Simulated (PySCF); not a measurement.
Be3, SMILES [Be]1[Be][Be]1. Coordinates come from a PBE-D3(BJ)/def2-TZVPD optimisation.

Computed equilibrium geometry at PBE-D3(BJ)/def2-TZVPD (PySCF confirms it by a frequency run) as Cartesian coordinates in Å, and its point group:
point group D3h.
```xyz
3

Be    -1.2663     0.0000     0.0000
Be     0.6331    -1.0966     0.0000
Be     0.6331     1.0966     0.0000
```
Charge 0, spin multiplicity 1.
